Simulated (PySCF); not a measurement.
Gas-phase reaction: 3 InI + 2 Cl₂ = InI₃ + 2 InCl₂

Computed with PySCF (xtb for GFN2) and rigid-rotor harmonic-oscillator thermochemistry at 1 bar. † marks an energy on the PBE0/def2-TZVP geometry and frequencies; other levels use their own. MP2 freezes the core. Open shells (unrestricted): InCl₂ (multiplicity 2); the rest are closed-shell singlets. GFN2 has no spin-polarisation term. I, In: scalar-relativistic def2 core potential, no spin-orbit coupling. InCl₂: computed as isolated molecules; such fragments, hydroxides, amides, oligomers or adducts are transient or little studied in the gas. MP2 isn't extrapolated to the basis-set limit; its ΔH°(298 K) is -556.5 kJ in def2-SVP and -462.5 kJ in def2-TZVPP. The harmonic model lacks anharmonicity and excited electronic states, which grow with temperature; levels with a mode under 35 cm⁻¹ are left out. Soft modes under 120 cm⁻¹ make the harmonic entropy rough for InI₃, InCl₂.

| level | ΔE electronic, kJ | ΔH°(298 K), kJ | ΔS°(298 K), J/K | ΔG°(2500 K), kJ |
|---|---|---|---|---|
| GFN2-xTB | -271 | -268 | -204 | 200 |
| MP2/def2-TZVPP† | -466 | -463 | -221 | 50 |
| PBE/def2-TZVP† | -399 | -396 | -221 | 117 |
| PBE0/def2-TZVP | -448 | -444 | -221 | 69 |
| ωB97X-V/def2-TZVP† | -479 | -476 | -221 | 37 |
ΔH° is lowest at ωB97X-V/def2-TZVP† and highest at GFN2-xTB. No reference value is set beside these.
